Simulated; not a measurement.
# The 2H-LaCl2 monolayer under a gate, part 3 of 4

Wanted: Fermi level and gate voltage of the 2H-LaCl2 monolayer as it is charged.

Plane-wave DFT, PBE-D3(BJ), built-in PAW.

So far. Step 6 (Gated layer, added electrons 3×10¹³ per cm²): Against the uncharged case this takes +2.23 V.

### Step 7. Gated layer, added electrons -3×10¹³ per cm²

Input file input.yaml:

```yaml
crystal:
  lattice:
    - [3.9925740309, 0.0, 0.0]
    - [-1.9962870154, 3.4576705372, 0.0]
    - [0.0, 0.0, 37.440815618]
  atoms:
    - { symbol: Cl, position: [0.3333333333, 0.6666666667, 0.4527144967], spin: 0.02 }
    - { symbol: La, position: [0.0, 0.0, 0.5], spin: 0.33 }
    - { symbol: Cl, position: [0.3333333333, 0.6666666667, 0.5472855033], spin: 0.02 }
  periodic: [true, true, false]
  symmetry: { detect: true }
magnetization:
  spin_polarized: true
total_charge: 0.041415
kpoints:
  mp_grid: { grid: [42, 42, 1] }
hamiltonian:
  xc: pbe
  dispersion: d3bj
scf:
  occupations: { method: fermi_dirac, width: 0.02585 }
  convergence: { dr2_threshold: 1.0e-10 }
output:
  forces: true
  eigenvalues: true
  write_potential: true
  write_density: true
  volumetric_format: npy
external_charges:
  - { charge: 0, barrier: 10, axis: 3, height: 22.991, sigma: 0.25 }
  - { charge: -0.041415, axis: 3, height: 24.491, sigma: 0.33 }
```

The run is started by

```console
> dft run input.yaml --threads 4 --pin off --max-ram 12288MiB --backend cpu --events-out ev --progress --plain --runs-dir out
```

Numbers of over 12 decimals in the logs are rounded to 6 here.

The log of the run:

```text
[...]
Crystal: 3 atoms, lattice volume = 516.871 Å³
Basis set: ecut = 420 eV, 10205 PW (Γ), exchange–correlation on 54×54×512 points (8 copies of the dense FFT grid, shifted against one another)
Bands: 17, of which v1, the nominal top of the filled ones, is band 12 counted from 1 (11 counted from 0)
Symmetry: 6 space group operations
k-points: 169 of 1764 (time reversal used)
[...]
k-point 0 ↑: bands = [... 8 lower, -9.8572, -9.6777, -9.6777, -9.4380, -5.3206, -3.9893, -3.8601, -3.8601, ... 1 higher]
  k-point 1 ↑: bands = [... 8 lower, -9.8563, -9.6893, -9.6793, -9.4298, -5.3195, -3.9887, -3.8630, -3.8623, ... 1 higher]
  k-point 2 ↑: bands = [... 8 lower, -9.8539, -9.7201, -9.6837, -9.4096, -5.3175, -3.9865, -3.8714, -3.8680, ... 1 higher]
  k-point 168 ↓: bands = [... 8 lower, -10.1499, -9.9219, -9.6269, -9.6039, -4.0924, -3.9016, -3.7843, -3.7713, ... 1 higher]
[key lines of the parts left out:]
SCF converged after 13 iterations
Magnetization: 0.9586 μB (12.9586 up, 12.0000 down)
Free energy (F): -8415.704839 eV
Fermi energy:    -5.232328 eV
```

Run time: 2.6 min. Hardware: 4 threads of Arm Neoverse V1, shared host; peak memory 2.7 GiB.

Against the uncharged case this takes -2.31 V.

### Step 8. Gated layer, added electrons 10×10¹³ per cm²

input.yaml, the sections that differ from step 7:

```yaml
total_charge: -0.13805
kpoints:
  mp_grid: { grid: [42, 42, 1] }
  band_path:
    path: [[0, 0, 0], [0.5, 0, 0], [0.33333333, 0.33333333, 0], [0, 0, 0]]
    npoints: 16
output:
  forces: true
  eigenvalues: true
  dos: { projected: true, e_range: [-3, 3], de: 0.01 }
  write_potential: true
  write_density: true
  volumetric_format: npy
  elf: true
external_charges:
  - { charge: 0, barrier: 10, axis: 3, height: 22.991, sigma: 0.25 }
  - { charge: 0.13805, axis: 3, height: 24.491, sigma: 0.33 }
# crystal, magnetization, hamiltonian, scf: as in step 7
```

The log of the run:

```text
[...]
Crystal: 3 atoms, lattice volume = 516.871 Å³
Basis set: ecut = 420 eV, 10205 PW (Γ), exchange–correlation on 54×54×512 points (8 copies of the dense FFT grid, shifted against one another)
Bands: 17, of which v1, the nominal top of the filled ones, is band 13 counted from 1 (12 counted from 0)
Symmetry: 6 space group operations
k-points: 169 of 1764 (time reversal used)
[...]
--- Band table (eV; the first three rows and the last of 338) ---
  k-point 0 ↑: bands = [... 9 lower, -5.7201, -5.7141, -5.7141, -1.2752, -0.0703, 0.1910, 0.1910, 0.3763]
  k-point 1 ↑: bands = [... 9 lower, -5.7555, -5.7148, -5.6820, -1.2735, -0.0672, 0.1880, 0.1883, 0.3704]
  k-point 2 ↑: bands = [... 9 lower, -5.7977, -5.7167, -5.6499, -1.2694, -0.0577, 0.1802, 0.1809, 0.3575]
  k-point 168 ↓: bands = [... 9 lower, -6.0926, -5.8025, -5.7724, -0.0845, 0.1317, 0.2707, 0.2756, 0.4164]
[key lines of the parts left out:]
SCF converged after 14 iterations
Magnetization: 0.8620 μB (13.0000 up, 12.1380 down)
Free energy (F): -8415.992576 eV
Fermi energy:    -0.527894 eV
```

Wall time 2.7 min (4 threads); peak memory 2.7 GiB; 11 min of CPU time.

Against the uncharged case this takes +6.52 V.

### Step 9. Gated layer, added electrons -10×10¹³ per cm²

input.yaml: that of step 8 with these lines changed.

```diff
@@ -13,3 +13,3 @@
   spin_polarized: true
-total_charge: -0.13805
+total_charge: 0.13805
 kpoints:
@@ -35,2 +35,2 @@
   - { charge: 0, barrier: 10, axis: 3, height: 22.991, sigma: 0.25 }
-  - { charge: 0.13805, axis: 3, height: 24.491, sigma: 0.33 }
+  - { charge: -0.13805, axis: 3, height: 24.491, sigma: 0.33 }
```

The log of the run:

```text
[...]
Crystal: 3 atoms, lattice volume = 516.871 Å³
Basis set: ecut = 420 eV, 10205 PW (Γ), exchange–correlation on 54×54×512 points (8 copies of the dense FFT grid, shifted against one another)
Bands: 17, of which v1, the nominal top of the filled ones, is band 12 counted from 1 (11 counted from 0)
Symmetry: 6 space group operations
k-points: 169 of 1764 (time reversal used)
[...]
k-point 0 ↑: bands = [... 8 lower, -12.1392, -11.6268, -11.6268, -11.4431, -7.5338, -6.1768, -6.1105, -6.1105, ... 1 higher]
  k-point 1 ↑: bands = [... 8 lower, -12.1391, -11.6383, -11.6275, -11.4356, -7.5328, -6.1778, -6.1134, -6.1125, ... 1 higher]
  k-point 2 ↑: bands = [... 8 lower, -12.1389, -11.6682, -11.6296, -11.4173, -7.5308, -6.1802, -6.1217, -6.1176, ... 1 higher]
  k-point 168 ↓: bands = [... 8 lower, -12.3617, -11.9588, -11.6191, -11.5752, -6.3930, -6.1815, -6.0564, -6.0376, ... 1 higher]
[key lines of the parts left out:]
SCF converged after 13 iterations
Magnetization: 0.8620 μB (12.8620 up, 12.0000 down)
Free energy (F): -8414.909859 eV
Fermi energy:    -7.528513 eV
```

It took 2.8 min on 4 threads; peak memory 2.7 GiB; 11 min of CPU time.

Against the uncharged case this takes -6.89 V.

### Step 10. The series together

This step: plane-wave DFT, PBE-D3(BJ), built-in PAW; charging by gates.

The potential behind each gate is read from every run and counted from the uncharged case.

Voltage on the gate against the layer's Fermi level, from the uncharged case. Table of gate voltage by added electrons:

```
added electrons (10¹³ per cm²)  gate voltage (V)
                        -10.00             -6.89
                         -3.00             -2.31
                         -1.00            -0.977
                          0.00                 0
                          1.00             0.956
                          3.00              2.23
                         10.00              6.52
```

Charge step over voltage step between neighbouring densities. Table of total capacitance by added electrons:

```
added electrons (10¹³ per cm²)  total capacitance (µF/cm²)
                         -6.50                        2.45
                         -2.00                        2.41
                         -0.50                        1.64
                          0.50                        1.68
                          2.00                        2.51
                          6.50                        2.62
```

Work function of the face away from the gate. Work function of the far face against added electrons:

```
added electrons (1e13 /cm²)  work function of the far face (eV)
                     -10.00                                4.32
                      -3.00                                4.31
                      -1.00                                4.28
                       0.00                                3.95
                       1.00                                3.63
                       3.00                                3.63
                      10.00                                3.73
```

The total moment by added electrons:

```
added electrons (1e13 /cm²)  total moment (μB)
                     -10.00              0.862
                      -3.00              0.959
                      -1.00              0.986
                       0.00                  1
                       1.00              0.986
                       3.00              0.959
                      10.00              0.862
```

By hand: 10¹³ electrons per cm² are 0.001 e/Å², which by Gauss's law end a field of 0.181 V/Å. At 10×10¹³ holes per cm² the field towards a gate is 1.810 V/Å, which over the 4 Å from the outer atoms would drop 7.24 V; the run needs 6.89 V.

### Step 11. Relaxing the charged layer, added electrons -10×10¹³ per cm²

This step: plane-wave DFT, PBE-D3(BJ), built-in PAW.

The charged layer is pulled towards the gate and its bonds change, so the atoms are relaxed with one height held.

input.yaml, the sections that differ from step 9:

```yaml
kpoints:
  mp_grid: { grid: [18, 18, 1] }
scf:
  occupations: { method: fermi_dirac, width: 0.05 }
  convergence: { dr2_threshold: 1.0e-09 }
relax:
  f_tol: 0.003
  max_steps: 50
  constraints: [{ site: 1, fix: z }]
output:
  write_potential: true
  write_density: true
  volumetric_format: npy
# crystal, magnetization, total_charge, hamiltonian, external_charges: as in step 9
```

The log of the run:

```text
[...]
Crystal: 3 atoms, lattice volume = 516.871 Å³
Basis set: ecut = 420 eV, 10205 PW (Γ), exchange–correlation on 54×54×512 points (8 copies of the dense FFT grid, shifted against one another)
Bands: 17, of which v1, the nominal top of the filled ones, is band 12 counted from 1 (11 counted from 0)
Symmetry: 6 space group operations
k-points: 37 of 324 (time reversal used)
[...]
Starting moments: Σ|m| = 0.37 μB on 3 of 3 sites
[...]
SCF iter   1: F=—  HF=-8413.845883 eV  |F-HF|=—  |Δ(HF+E_count)|=         —  Δρ=5.54e-3 (↑5.54e-3 ↓5.01e-3)  dr2=1.18e0  dr2_m=1.44e-2  M=0.372 μB ∫|m|=0.372 μB  β_m=0.30  ethr=3.10e-3  ⟨swp⟩=11.1  Hψ=10337  notcnv=0
[...]
SCF iter  12: F=-8414.915484 eV  HF=-8414.915484 eV  |F-HF|=2.06e-9  |Δ(HF+E_count)|=   2.24e-8  Δρ=1.54e-7 (↑1.54e-7 ↓1.37e-7)  dr2=6.22e-10  dr2_m=1.17e-11  M=0.862 μB ∫|m|=0.872 μB  ethr=4.02e-12  ⟨swp⟩=10.1  Hψ=12069  notcnv=0
SCF 1 converged in 12 iterations: F = -8414.915484 eV  dr2 = 6.22e-10
[...]
relax step   1: F+E_penalty+E_count = -8414.91548416 eV  Δ(F+E_penalty+E_count) = +0.000e0 eV  max|allowed force component| = 3.714e-1 eV/Å  Δτ_max = 0.0000 Å  (12 SCF iters, accepted)
[...]
SCF iter  11: F=-8414.920243 eV  HF=-8414.920243 eV  |F-HF|=2.48e-9  |Δ(HF+E_count)|=   8.66e-9  Δρ=7.72e-8 (↑7.72e-8 ↓5.14e-8)  dr2=1.16e-10  dr2_m=3.31e-12  M=0.862 μB ∫|m|=0.874 μB  ethr=4.02e-12  ⟨swp⟩=10.3  Hψ=11986  notcnv=0
SCF 2 converged in 11 iterations: F = -8414.920243 eV  dr2 = 1.16e-10
[...]
relax step   2: F+E_penalty+E_count = -8414.92024295 eV  Δ(F+E_penalty+E_count) = -4.759e-3 eV  max|allowed force component| = 2.861e-1 eV/Å  Δτ_max = 0.1100 Å  (11 SCF iters, accepted)
SCF iter   1: F=—  HF=-8414.929852 eV  |F-HF|=—  |Δ(HF+E_count)|=         —  Δρ=3.84e-4 (↑3.66e-4 ↓3.84e-4)  dr2=1.29e-2  dr2_m=1.48e-5  M=0.862 μB ∫|m|=0.873 μB  β_m=0.65  ethr=5.29e-4  ⟨swp⟩=3.2  Hψ=3137  notcnv=0
[...]
SCF iter  10: F=-8414.927679 eV  HF=-8414.927679 eV  |F-HF|=2.68e-9  |Δ(HF+E_count)|=   1.67e-8  Δρ=1.07e-7 (↑1.07e-7 ↓6.10e-8)  dr2=1.38e-10  dr2_m=6.94e-12  M=0.862 μB ∫|m|=0.873 μB  ethr=4.02e-12  ⟨swp⟩=10.6  Hψ=11915  notcnv=0
SCF 3 converged in 10 iterations: F = -8414.927679 eV  dr2 = 1.38e-10
relax step   3: F+E_penalty+E_count = -8414.92767877 eV  Δ(F+E_penalty+E_count) = -7.436e-3 eV  max|allowed force component| = 1.035e-2 eV/Å  Δτ_max = 0.0489 Å  (10 SCF iters, accepted)
SCF iter   1: F=—  HF=-8414.927592 eV  |F-HF|=—  |Δ(HF+E_count)|=         —  Δρ=1.26e-5 (↑1.26e-5 ↓1.23e-5)  dr2=1.21e-5  dr2_m=1.91e-8  M=0.862 μB ∫|m|=0.873 μB  β_m=0.65  ethr=5.16e-7  ⟨swp⟩=2.1  Hψ=2777  notcnv=0
[...]
SCF iter   6: F=-8414.927688 eV  HF=-8414.927688 eV  |F-HF|=3.36e-9  |Δ(HF+E_count)|=   2.83e-8  Δρ=1.54e-7 (↑1.54e-7 ↓1.44e-7)  dr2=6.78e-10  dr2_m=1.11e-11  M=0.862 μB ∫|m|=0.873 μB  ethr=4.02e-12  ⟨swp⟩=10.8  Hψ=12192  notcnv=0
SCF 4 converged in 6 iterations: F = -8414.927688 eV  dr2 = 6.78e-10
relax step   4: F+E_penalty+E_count = -8414.92768751 eV  Δ(F+E_penalty+E_count) = -8.742e-6 eV  max|allowed force component| = 4.190e-4 eV/Å  Δτ_max = 0.0016 Å  (6 SCF iters, accepted)
[...]
the band table was solved once a step of the walk had ended and its energy, with any forces and stress, was formed, with the checks that follow a solve (11888 applications of the Hamiltonian). They found nothing against the state; the energy, forces and stress were not computed again (output.eigenvalues in the input reference)
[...]
SCF converged after 6 iterations
Magnetization: 0.8619 μB (12.8619 up, 12.0000 down)
Absolute magnetization: 0.8729 μB (∫|ρ↑−ρ↓|, with the PAW one-centre terms)
[...]
Per-site moments (μB) at R_I (Å): [(0.016711, 1.202664), (0.285955, 1.183357), (0.018912, 1.183357)]
Free energy (F): -8414.927688 eV
[...]
Internal energy: -8414.913045 eV  (E = F + TS)
E sigma→0 (E₀):  -8414.920366 eV
Entropy (-TS):   -0.014643 eV (-4.881 meV/atom)
Fermi energy:    -7.476178 eV
[...]
--- Forces (eV/Å), atoms and charges each counted from 1 ---
  atom   1  Cl     0.00000000    -0.00000000     0.00041897
  atom   2  La     0.00000000    -0.00000000     0.09108332
  atom   3  Cl     0.00000000    -0.00000000    -0.00034472
  external charge   1     0.00000000     0.00000000     0.03372730
  external charge   2     0.00000000     0.00000000    -0.12490273
  max |Σ_I F_I| component, the external charges' with the atoms': 1.79e-5 eV/Å
--- Band table (eV; the first three rows and the last of 74) ---
  k-point 0 ↑: bands = [... 8 lower, -12.0523, -11.8708, -11.8708, -11.4999, -7.4913, -6.1209, -6.0711, -6.0711, ... 1 higher]
  k-point 1 ↑: bands = [... 8 lower, -12.0466, -11.9136, -11.8789, -11.4739, -7.4868, -6.1277, -6.0862, -6.0798, ... 1 higher]
  k-point 2 ↑: bands = [... 8 lower, -12.0399, -12.0099, -11.8925, -11.4289, -7.4960, -6.1367, -6.1221, -6.0870, ... 1 higher]
  k-point 36 ↓: bands = [... 8 lower, -12.3441, -12.0512, -11.7115, -11.6626, -6.3835, -6.1471, -6.0197, -5.9864, ... 1 higher]
--- Relaxed structure (4 steps of the walk, 4 accepted, 0 SCFs on fresh bases) ---
  F+E_penalty+E_count = -8414.92768751 eV   max|allowed force component| = 4.190e-4 eV/Å
  cell:  # Å, volume = 516.8707 Å³
    - [3.992574, -2.886752161867965e-11, 0.0]
    - [-1.996287, 3.457671, 0.0]
    - [0.0, 0.0, 37.440815618]
  atoms:
    - { symbol: Cl, position: [0.333333, 0.666667, 0.452320] }
    - { symbol: La, position: [0, -2.878355989888598e-17, 0.5] }
    - { symbol: Cl, position: [0.333333, 0.666667, 0.545610] }
```

It took 87 s on 4 threads; peak memory 1.2 GiB.

The steps of the relaxation:

```
step  energy less that of the first step (eV)  largest force component (eV/Å)
   1                                   0.0000                          0.3714
   2                                  -0.0048                          0.2861
   3                                  -0.0122                          0.0103
   4                                  -0.0122                          0.0004
```

The run keeps the 6 symmetry operations that it works with, so distortions that break them were not tested.

The atoms that moved most (Å):

```
atom     dx     dy      dz  length
 Cl3  0.000  0.000  -0.063   0.063
 Cl1  0.000  0.000  -0.015   0.015
```

Final coordinates:

```xyz
3
Lattice="3.9926 0.0000 0.0000 -1.9963 3.4577 0.0000 0.0000 0.0000 37.4408" Properties=species:S:1:pos:R:3
Cl    0.0000    2.3051   16.9352
La    0.0000    0.0000   18.7204
Cl    0.0000    2.3051   20.4281
```

This step gave:

```yaml
energy_at_zero_smearing: -8414.9204 eV
total_moment: 0.8619 μB
site_moments: 0.01671, 0.2860, 0.01891 μB
potential_beyond_the_upper_barrier_and_gate_less_the_barrier_from_the_fermi_level: 10.59 eV
```

The relaxation took 4 steps and lowered the energy by 0.012 eV; the largest force on the free atoms ends at 4.2e-4 eV/Å.

(Continued in part 4 of 4.)

[Logs are printed without paths, hosts, clocks, repeated set-up lines and the standing remarks that a program may print on its own settings, such as how far it seeks lower states.]

[Hosts, paths, dates, database ids (printed as entryN), source tags and the programs' standing remarks are cut or masked in the printed files.]

[Maps of the electrostatic potential energy from the program leave out the sawtooth potential of an applied field or a dipole correction, so their vacuum need not be flat; planar profiles and work functions include it.]
